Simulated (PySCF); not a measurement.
Gas-phase reaction: 2 SbI3 + 3 Cl2 = 2 SbCl3 + 3 I2

Method: PySCF energies plus ideal-gas RRHO corrections (1 bar). † marks an energy on the PBE0/def2-TZVP geometry and frequencies; other levels use their own. All species are closed-shell singlets. B3LYP is the form with VWN-RPA correlation. I, Sb: scalar-relativistic def2 core potential, no spin-orbit coupling.

HF/def2-TZVP† gives ΔH°(298 K) = -444 kJ.

Task: What do B3LYP/def2-TZVP†, PBE0/def2-TZVP, BLYP/def2-TZVP† give?

Result: B3LYP/def2-TZVP†: -400 kJ; PBE0/def2-TZVP: -381 kJ; BLYP/def2-TZVP†: -391 kJ. For scale, ΔH°(298 K) is -444 kJ at this level, -403 kJ at ωB97M-V/def2-TZVP†, and runs from -444 to -257 kJ over the 18 levels computed.
